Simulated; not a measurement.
Worked example: self-consistent single point of InP (Imm2, 2 atoms in the cell) in the unnamed code.

Computed with LDA (PW92), PAW files made with PBE (plane waves; the unnamed code).

The change in words: 1 x 1 x 1 supercell, one In atom moved by 0.02 angstrom along z. Reference geometry:
```
InP
1.0
    0.00000     2.92619     2.92619
    2.92619     0.00000     2.92619
    2.92619     2.92619     0.00000
In P
1 1
Direct
  0.00000   0.00000   0.00000
  0.25000   0.25000   0.25000
```

Reference input (self-consistent single point, DFT, LDA (PW92), plane waves, PAW files made with PBE): basis.ecutwfc = 420 eV; kpoints.mp_grid.grid = 7 7 7; hamiltonian.xc = lda; hamiltonian.pseudopotentials = {kind: paw} (the program's default PAW files); scf.occupations.method = fermi_dirac; scf.occupations.width = 0.02 eV. This run's input differs from it in these lines:

```diff
@@ -7,3 +7,3 @@
   atoms:
-    - { symbol: In, position: [0.00000000, 0.00000000, 0.00000000] }
+    - { symbol: In, position: [0.00341700, 0.00341700, -0.00341700] }
     - { symbol: P, position: [0.25000000, 0.25000000, 0.25000000] }
```

Output (repeated stretches shortened):

```
SCF iter   1: F=—  HF=-6183.849865 eV  |F-HF|=—  |Δ(HF+E_count)|=         —  Δρ=3.25e-2  dr2=7.83e-1  ethr=3.10e-3  ⟨swp⟩=6.4  Hψ=5801  notcnv=0
all-band conjugate gradients solve this SCF's bands
preconditioner: auto → none
SCF iter   2: F=—  HF=-6183.618145 eV  |F-HF|=—  |Δ(HF+E_count)|=   2.32e-1  Δρ=1.52e-2  dr2=9.18e-2  ethr=3.10e-3  ⟨swp⟩=3.5  Hψ=2131  notcnv=0
SCF iter   3: F=—  HF=-6183.597820 eV  |F-HF|=—  |Δ(HF+E_count)|=   2.03e-2  Δρ=5.78e-3  dr2=1.23e-2  ethr=5.10e-4  ⟨swp⟩=2.5  Hψ=1411  notcnv=0
SCF iter   4: F=—  HF=-6183.595194 eV  |F-HF|=—  |Δ(HF+E_count)|=   2.63e-3  Δρ=7.07e-4  dr2=1.18e-4  ethr=6.84e-5  ⟨swp⟩=3.1  Hψ=1664  notcnv=0
SCF iter   5: F=—  HF=-6183.595166 eV  |F-HF|=—  |Δ(HF+E_count)|=   2.89e-5  Δρ=1.41e-4  dr2=5.63e-6  ethr=6.56e-7  ⟨swp⟩=2.0  Hψ=1408  notcnv=0
SCF iter   6: F=—  HF=-6183.595162 eV  |F-HF|=—  |Δ(HF+E_count)|=   3.96e-6  Δρ=1.81e-5  dr2=1.28e-7  ethr=3.13e-8  ⟨swp⟩=2.8  Hψ=1408  notcnv=0
SCF iter   7: F=-6183.595162 eV  HF=-6183.595162 eV  |F-HF|=1.58e-9  |Δ(HF+E_count)|=   8.33e-9  Δρ=1.51e-6  dr2=1.93e-9  ethr=5.56e-10  ⟨swp⟩=6.9  Hψ=4162  notcnv=0
SCF 1 converged in 7 iterations: F = -6183.595162 eV  dr2 = 1.93e-9
Free energy (F): -6183.595162 eV
Internal energy: -6183.595162 eV  (E = F + TS)
E sigma→0 (E₀):  -6183.595162 eV
Entropy (-TS):   -0.000000 eV (-0.000 meV/atom)
Fermi energy:    7.105190 eV
--- Forces (eV/Å), atoms counted from 1 ---
  atom   1  In     0.00000000     0.00000000    -0.15990462
  atom   2  P     -0.00000000     0.00000000     0.15990597
--- Stress (GPa, compression-positive) ---
       -0.908234       0.498519      -0.000000
        0.498519      -0.908234       0.000000
       -0.000000       0.000000      -0.922497
  P = ⅓ Tr σ = -0.9130 GPa (-9.130 kbar)
  The stress holds the Pulay correction. Without it, at fixed plane waves, as pw.x and ABINIT print it: P = -0.9294 GPa
```

The run converged in 7 iterations. Against the reference run the free energy stays essentially unchanged (within 1 meV/atom), the pressure hardly changes (-0.92 to -0.91 GPa), the largest force goes from 0.000 to 0.160 eV/Å and the gap on the mesh goes from 0.502 to 0.465 eV.

The starting cell has typed, rounded lattice constants, without a prior relaxation at this level. Its lattice was rescaled by up to half a per cent. For this run, on top of that: 1 x 1 x 1 supercell, one In atom moved by 0.02 angstrom along z. The unnamed code's pressure includes its estimate of the finite-basis (Pulay) stress.

Keys are those of the unnamed code.
